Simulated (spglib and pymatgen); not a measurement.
Input:

```yaml
crystal:
  lattice:
    - [1.84137, -16.27145, 0.00000]
    - [1.84137, 16.27145, 0.00000]
    - [0.00000, 0.00000, 3.66430]
  atoms:
    - { symbol: Hf, position: [0.95290, 0.04710, 0.75000] }
    - { symbol: Hf, position: [0.04710, 0.95290, 0.25000] }
    - { symbol: Hf, position: [0.67660, 0.32340, 0.75000] }
    - { symbol: Hf, position: [0.32340, 0.67660, 0.25000] }
    - { symbol: Si, position: [0.52437, 0.47563, 0.75000] }
    - { symbol: Si, position: [0.47563, 0.52437, 0.25000] }
    - { symbol: Si, position: [0.38743, 0.61257, 0.75000] }
    - { symbol: Si, position: [0.61257, 0.38743, 0.25000] }
    - { symbol: Si, position: [0.11288, 0.88712, 0.75000] }
    - { symbol: Si, position: [0.88712, 0.11288, 0.25000] }
    - { symbol: Si, position: [0.79790, 0.20210, 0.75000] }
    - { symbol: Si, position: [0.20210, 0.79790, 0.25000] }
    - { symbol: Cu, position: [0.25005, 0.74995, 0.75000] }
    - { symbol: Cu, position: [0.74995, 0.25005, 0.25000] }
```

Find the space group, the conventional cell and the occupied Wyckoff positions.

Orthorhombic, point group mmm, Pearson symbol oS28; the primitive cell holds 14 atoms. Sites, in one of the equivalent choices of origin:

Space group Cmcm (No. 63); a = 3.683 Å, b = 32.543 Å, c = 3.664 Å, α = β = γ = 90.00°

```csv
atom,site,symmetry,x,y,z
Hf,4c,m2m,0.0000,0.0471,0.2500
Hf,4c,m2m,0.0000,0.3234,0.2500
Si,4c,m2m,0.0000,0.4756,0.2500
Si,4c,m2m,0.0000,0.6126,0.2500
Si,4c,m2m,0.0000,0.1129,0.7500
Si,4c,m2m,0.0000,0.2021,0.2500
Cu,4c,m2m,0.5000,0.7500,0.7500
```

Structure: Materials Project mp-1104535, relaxed with DFT. By spglib and pymatgen, symprec 0.01 Å.
